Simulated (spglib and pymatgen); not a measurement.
# YbB2: one structure

```yaml
crystal:
  lattice:
    - [3.19716, 0.00000, 0.00000]
    - [-1.59858, 2.76882, 0.00000]
    - [0.00000, 0.00000, 4.03533]
  atoms:
    - { symbol: Yb, position: [0.00000, 0.00000, 0.00000] }
    - { symbol: B, position: [0.33333, 0.66667, 0.50000] }
    - { symbol: B, position: [0.66667, 0.33333, 0.50000] }
```

### Question
Give the reciprocal lattice vectors (with 2π) and the volume of the Brillouin zone.

### Answer
rows in 1/Å:
```
1.9652  1.1346  0.0000
0.0000  2.2693  0.0000
0.0000  0.0000  1.5570
```

Zone volume 6.944 Å⁻³.

### Question
Reduce the Γ-centred 12×12×8 Monkhorst–Pack mesh by symmetry and time reversal: how many points are left?

### Answer
95 of 1152.

Structure: Materials Project mp-10145, relaxed with DFT. (spglib and pymatgen; tolerance 0.01 Å.)
